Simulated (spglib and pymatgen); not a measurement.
**Hf2Al3Co structure problem**

A powder of Hf2Al3Co is hexagonal.

Simulated powder pattern, Cu Kα, λ = 1.54184 Å (kinematic, ideal powder, no thermal factors, no anomalous dispersion; the 18 strongest lines at most, above 1 %, up to 2θ = 90°):

```csv
2θ (°),I/Imax (%)
19.60,25
21.59,38
22.41,30
29.32,12
34.30,100
38.35,90
39.81,11
40.89,97
41.35,27
52.39,18
59.76,20
61.42,19
64.12,41
65.91,24
70.75,21
72.27,19
81.03,17
84.91,19
```

### Question
What lattice and cell parameters give these lines?

### Answer
Centring P, a = b = 5.2293 Å, c = 8.2324 Å, α = β = 90.00°, γ = 120.00°. Lines: 19.60° (1 0 -1 0), 21.59° (0002), 22.41° (1 0 -1 1), 29.32° (1 0 -1 2), 34.30° (1 1 -2 0), 38.35° (1 0 -1 3), 39.81° (2 0 -2 0), 40.89° (1 1 -2 2), 41.35° (2 0 -2 1), 52.39° (2 0 -2 3), 59.76° (1 0 -1 5), 61.42° (3 0 -3 0), 64.12° (2 1 -3 3), 65.91° (3 0 -3 2), 70.75° (2 0 -2 5), 72.27° (2 2 -4 0), 81.03° (2 1 -3 5), 84.91° (3 1 -4 3). The structure behind the pattern has space group P6₃/mmc (No. 194); the lines alone need not fix it.

The structure is the DFT-relaxed one (GGA, GGA+U or r2SCAN) of Materials Project entry mp-1224377. Analysis: spglib and pymatgen, 0.01 Å.
